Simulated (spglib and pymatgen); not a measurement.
An unreduced description of a crystal follows.

```xyz
10
Lattice="-8.0273 1.4467 0.4567 -4.1342 2.1202 4.8489 6.2275 5.0282 7.6307" Properties=species:S:1:pos:R:3 pbc="T T T"
La     0.9747     3.6224     6.1938
La    -2.6600     4.6356     6.8350
Mn    -0.6359     6.0947     8.7564
Mn    -9.0766     3.6100     4.7292
N     -0.3285     0.6940     0.8905
N     -4.4647     7.7654    11.7579
N     -4.7761     5.7717     8.0969
N     -4.9364     3.9331     5.3888
N     -5.2479     1.9393     1.7277
N     -1.3567     7.5640    12.1384
```

### Question
Determine the space group and list the independent atoms.

### Answer
Monoclinic, point group 2/m, Pearson symbol mS20; the primitive cell holds 10 atoms. Sites, in one of the equivalent choices of origin:

Space group C2/m (No. 12); a = 11.059 Å, b = 4.161 Å, c = 7.030 Å, α = 90.00°, β = 120.30°, γ = 90.00°

```
atom  site  symmetry       x       y       z
----  ----  --------  ------  ------  ------
La      4i         m  0.2224  0.5000  0.2527
Mn      4i         m  0.4582  0.0000  0.3113
N       8j         1  0.4161  0.3480  0.1239
N       4i         m  0.3488  0.0000  0.4557
```

The structure is the DFT-relaxed one (GGA, GGA+U or r2SCAN) of Materials Project entry mp-989589. Worked out with spglib and pymatgen to 0.01 Å.
